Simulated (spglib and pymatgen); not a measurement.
A powder of Dy₃AlFeS₇ is hexagonal.

Simulated powder pattern, Cu Kα, λ = 1.54184 Å (kinematic, ideal powder, no thermal factors, no anomalous dispersion; the 18 strongest lines at most, above 1 %, up to 2θ = 90°):

| 2θ (°) | I/Imax (%) |
|---|---|
| 10.68 | 15 |
| 18.22 | 44 |
| 23.76 | 27 |
| 26.12 | 100 |
| 28.51 | 33 |
| 29.68 | 18 |
| 35.24 | 19 |
| 35.78 | 31 |
| 36.92 | 38 |
| 37.62 | 32 |
| 39.22 | 18 |
| 41.63 | 32 |
| 42.10 | 37 |
| 49.95 | 13 |
| 50.36 | 13 |
| 50.55 | 24 |
| 52.89 | 24 |
| 70.63 | 13 |

Question: Assign Miller indices and find the cell.

Answer: Centring P, a = b = 9.564 Å, c = 6.019 Å, α = β = 90.00°, γ = 120.00°. Lines: 10.68° (1 0 -1 0), 18.22° (1 0 -1 1), 23.76° (1 1 -2 1), 26.12° (2 0 -2 1), 28.51° (1 2 -3 0), 29.68° (0002), 35.24° (1 1 -2 2), 35.78° (3 0 -3 1), 36.92° (2 0 -2 2), 37.62° (2 2 -4 0), 39.22° (1 3 -4 0)+(3 1 -4 0), 41.63° (1 2 -3 2)+(2 1 -3 2), 42.10° (3 1 -4 1)+(1 3 -4 1), 49.95° (3 1 -4 2)+(1 3 -4 2), 50.36° (3 2 -5 1)+(2 3 -5 1), 50.55° (2 0 -2 3), 52.89° (1 4 -5 1)+(4 1 -5 1), 70.63° (5 1 -6 2)+(1 5 -6 2). The structure behind the pattern has space group P6₃ (No. 173); the lines alone need not fix it.

Coordinates from mp-1191911 of the Materials Project (computed, not measured). By spglib and pymatgen, symprec 0.01 Å.
